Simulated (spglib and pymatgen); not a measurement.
## Li2V3SbO8: a form to analyse

```cif
data_Li12O48Sb6V18
_chemical_formula_sum 'Li12 V18 Sb6 O48'
_space_group_name_H-M_alt 'R-3m :H'
_space_group_IT_number 166
_space_group_name_Hall '-R 3 2"'
_cell_length_a 6.03902
_cell_length_b 6.03902
_cell_length_c 30.39655
_cell_angle_alpha 90.000
_cell_angle_beta 90.000
_cell_angle_gamma 120.000
loop_
_atom_site_label
_atom_site_type_symbol
_atom_site_symmetry_multiplicity
_atom_site_Wyckoff_symbol
_atom_site_fract_x
_atom_site_fract_y
_atom_site_fract_z
_atom_site_occupancy
Li1 Li 6 c 0.00000 0.00000 0.43463 1
Li2 Li 6 c 0.00000 0.00000 0.06533 1
V1 V 9 e 0.00000 0.50000 0.00000 1
V2 V 9 d 0.50000 0.50000 0.50000 1
Sb1 Sb 6 c 0.00000 0.00000 0.25010 1
O1 O 6 c 0.00000 0.00000 0.36723 1
O2 O 6 c 0.00000 0.00000 0.13283 1
O3 O 18 h 0.36497 0.18248 0.04113 1
O4 O 18 h 0.15082 0.30163 0.20783 1
```

Q: Which lines does a powder of this crystal give with Cu Kα radiation (λ = 1.54184 Å)?

A: Simulated powder pattern, Cu Kα, λ = 1.54184 Å (kinematic, ideal powder, no thermal factors, no anomalous dispersion; the 30 strongest lines at most, above 1 %, up to 2θ = 90°):

```json
[
 {"2θ (°)": "17.94", "d (Å)": "4.945", "I/Imax (%)": "100", "hkl": "(0 1 -1 2)"},
 {"2θ (°)": "20.62", "d (Å)": "4.308", "I/Imax (%)": "10", "hkl": "(1 0 -1 4)"},
 {"2θ (°)": "29.05", "d (Å)": "3.074", "I/Imax (%)": "2.9", "hkl": "(0 1 -1 8)"},
 {"2θ (°)": "29.58", "d (Å)": "3.020", "I/Imax (%)": "6.0", "hkl": "(1 1 -2 0)"},
 {"2θ (°)": "34.12", "d (Å)": "2.628", "I/Imax (%)": "19", "hkl": "(1 0 -1 10)"},
 {"2θ (°)": "34.58", "d (Å)": "2.594", "I/Imax (%)": "33", "hkl": "(1 1 -2 6)"},
 {"2θ (°)": "35.44", "d (Å)": "2.533", "I/Imax (%)": "3.8", "hkl": "(0 0 0 12)"},
 {"2θ (°)": "36.33", "d (Å)": "2.473", "I/Imax (%)": "10", "hkl": "(0 2 -2 4)"},
 {"2θ (°)": "41.94", "d (Å)": "2.154", "I/Imax (%)": "48", "hkl": "(2 0 -2 8)"},
 {"2θ (°)": "45.22", "d (Å)": "2.005", "I/Imax (%)": "4.6", "hkl": "(0 1 -1 14)"},
 {"2θ (°)": "46.32", "d (Å)": "1.960", "I/Imax (%)": "10", "hkl": "(1 2 -3 2)"},
 {"2θ (°)": "46.81", "d (Å)": "1.941", "I/Imax (%)": "2.8", "hkl": "(1 1 -2 12)"},
 {"2θ (°)": "47.53", "d (Å)": "1.913", "I/Imax (%)": "2.3", "hkl": "(2 1 -3 4)"},
 {"2θ (°)": "55.45", "d (Å)": "1.657", "I/Imax (%)": "13", "hkl": "(2 1 -3 10)"},
 {"2θ (°)": "55.77", "d (Å)": "1.648", "I/Imax (%)": "8.4", "hkl": "(3 0 -3 6)+(0 3 -3 6)"},
 {"2θ (°)": "60.21", "d (Å)": "1.537", "I/Imax (%)": "15", "hkl": "(0 2 -2 16)"},
 {"2θ (°)": "61.41", "d (Å)": "1.510", "I/Imax (%)": "14", "hkl": "(2 2 -4 0)"},
 {"2θ (°)": "63.08", "d (Å)": "1.474", "I/Imax (%)": "6.4", "hkl": "(1 1 -2 18)"},
 {"2θ (°)": "63.66", "d (Å)": "1.462", "I/Imax (%)": "5.1", "hkl": "(1 2 -3 14)"},
 {"2θ (°)": "64.54", "d (Å)": "1.444", "I/Imax (%)": "5.4", "hkl": "(3 1 -4 2)"},
 {"2θ (°)": "70.49", "d (Å)": "1.336", "I/Imax (%)": "1.9", "hkl": "(1 0 -1 22)"},
 {"2θ (°)": "71.85", "d (Å)": "1.314", "I/Imax (%)": "1.9", "hkl": "(2 0 -2 20)"},
 {"2θ (°)": "72.16", "d (Å)": "1.309", "I/Imax (%)": "4.0", "hkl": "(1 3 -4 10)"},
 {"2θ (°)": "72.95", "d (Å)": "1.297", "I/Imax (%)": "3.9", "hkl": "(2 2 -4 12)"},
 {"2θ (°)": "73.49", "d (Å)": "1.289", "I/Imax (%)": "1.8", "hkl": "(4 0 -4 4)"},
 {"2θ (°)": "74.99", "d (Å)": "1.267", "I/Imax (%)": "2.1", "hkl": "(0 0 0 24)"},
 {"2θ (°)": "77.15", "d (Å)": "1.236", "I/Imax (%)": "5.8", "hkl": "(0 4 -4 8)"},
 {"2θ (°)": "78.93", "d (Å)": "1.213", "I/Imax (%)": "3.3", "hkl": "(0 3 -3 18)+(3 0 -3 18)"},
 {"2θ (°)": "80.26", "d (Å)": "1.196", "I/Imax (%)": "3.7", "hkl": "(2 3 -5 2)"},
 {"2θ (°)": "87.64", "d (Å)": "1.113", "I/Imax (%)": "4.5", "hkl": "(1 4 -5 6)+(4 1 -5 6)"}
]
```

Structure: Materials Project mp-756138, relaxed with DFT. Analysis: spglib and pymatgen, 0.01 Å.
